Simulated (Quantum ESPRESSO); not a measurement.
```
! title: Fixed-spin-moment curve of Ni2H
! method: PBE; plane waves with SSSP 1.3 efficiency PBE potentials, no spin-orbit coupling (and 1 further level or step)
! program: Quantum ESPRESSO 7.5
! settings of one run: SSSP 1.3 efficiency PBE, potential files H: H.pbe-rrkjus_psl.1.0.0.UPF, Ni: ni_pbe_v1.4.uspp.F.UPF, cutoff 816.34 eV, 12×12×6 k-mesh, 27 bands, fermi-dirac occupations, smearing width 0.1 eV, collinear spin, SCF threshold 6.00e-9, starting moments 1 1 0 μB
! cost: 8 runs, 18 min in all on 2 MPI ranks of Arm Neoverse V2, shared host (the runs of this entry)
! notes: The run is spin-polarised, with a total moment of 0.52 μB a cell (absolute 0.60). All runs start parallel; opposed orders may lie lower.
! moment of the free run: 0.52 μB a cell
! energy at zero total moment: 3.14 meV a cell over the lowest
! ΔE/ΔM² from the lowest point to 0.86 and to 0.29 μB: 75 and 28 meV/μB²
CELL_PARAMETERS angstrom
2.64300 0.00000 0.00000
-1.32150 2.28891 0.00000
0.00000 0.00000 4.30800
ATOMIC_POSITIONS crystal
Ni 0.33333 0.66667 0.23300
Ni 0.66667 0.33333 0.76700
H 0.00000 0.00000 0.00000
```

[Logs and program files are shortened in this print: banners, set-up blocks, solver, clock and traceback lines can be left out without a mark of their own.]

[Logs are printed without paths, hosts, clocks, repeated set-up lines and the standing remarks that a program may print on its own settings, such as how far it seeks lower states.]

[Hosts, paths, dates, database ids (printed as entryN), source tags and the programs' standing remarks are cut or masked in the printed files.]

[Where a cell is said to come from a database of computed structures, the database is the Materials Project.]
